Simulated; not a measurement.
Space group C2/c (No. 15); a = 6.594 Å, b = 3.900 Å, c = 6.672 Å, α = 90.00°, β = 111.24°, γ = 90.00°

| atom | site | symmetry | x | y | z |
|---|---|---|---|---|---|
| Zn | 4d | -1 | 0.2500 | 0.2500 | 0.5000 |
| Se | 4e | 2 | 0.0000 | 0.6785 | 0.2500 |

How many optical modes are there at Γ, of which symmetry, and which show in IR and Raman spectra?

Point group 2/m, 4 atoms in the primitive cell, 12 modes. Γ = Ag + 2Bg + 4Au + 5Bu. Acoustic: Au + 2Bu. IR active: 3Au + 3Bu. Raman active: Ag + 2Bg. Silent: none. (Labels as in phonopy's character tables, standard setting.)

Relaxed structure: PBE, not spin-polarised, no dispersion term. This is a model phase: the elements were set into a structure type, and it need not exist. By spglib and pymatgen, symprec 0.01 Å.
